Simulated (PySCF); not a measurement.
SMILES FC(F)(F)C[SiH2]c1cccs1 (C6H7F3SSi) (GFN2-xTB optimised geometry):

```
18

F     -2.426    -3.160     1.085
C     -1.620    -3.155     0.009
F     -0.995    -4.349     0.014
F     -2.432    -3.172    -1.062
C     -0.681    -1.996     0.000
Si    -1.702    -0.380     0.003
C     -0.464     1.018     0.000
C      0.903     1.018     0.000
C      1.471     2.308     0.000
C      0.529     3.286     0.000
S     -1.064     2.646     0.000
H     -0.056    -2.085    -0.887
H     -0.044    -2.081     0.878
H     -2.530    -0.341    -1.205
H     -2.522    -0.340     1.217
H      1.487     0.115     0.000
H      2.530     2.498     0.000
H      0.672     4.349     0.000
```

Method: PySCF with CAM-B3LYP/def2-SVP.

### Question
What are the frontier orbital energies and the dipole moment?

### Answer
HOMO-2 -10.81 eV, HOMO-1 -8.70 eV, HOMO -8.32 eV, LUMO 0.31 eV, LUMO+1 1.75 eV; dipole moment 3.06 D.

Meta-Löwdin charges at CAM-B3LYP/def2-SVP: F1 -0.27, C2 0.76, F3 -0.28, F4 -0.27, C5 -0.44, Si6 0.66, C7 -0.35, C8 -0.12, C9 -0.13, C10 -0.22, S11 0.26, H12 0.13, H13 0.13, H14 -0.10, H15 -0.10, H16 0.11, H17 0.12, H18 0.13.
